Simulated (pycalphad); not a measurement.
CALPHAD calculation (pycalphad, COST 507 light-alloy database (1999)), 1 atm. The data set is of 1999 and partly superseded. Amounts are mole fractions of atoms. Kinetics are ignored, which matters at the lower temperatures.

### Question
Give the equilibrium state of Al-14.7Ta (at.%) at 1550 K.

### Answer
AL3M_D022, fraction 0.553, with 25.0 Ta at.%; LIQUID, fraction 0.447, with 2.0 Ta at.%.

### Question
Give the equilibrium state of Al-14.7Ta (at.%) at 500 K.

### Answer
```
T = 500.00 K, P = 101325 Pa, N = 1 mol of atoms
G = -34036 J/mol, H = -13983 J/mol, S = 40.11 J/(mol K)  (SER reference)
chemical potentials (J/mol): Al -15579, Ta -141140
phase             fraction      x(Al)      x(Ta)
AL3M_D022           0.5880     0.7500     0.2500
FCC_A1              0.4120     1.0000   4.92e-06
```

Database names, with the compositions (at.%) that they take in these runs: AL3M_D022: Al 75 Ta 25. FCC_A1 is fcc.
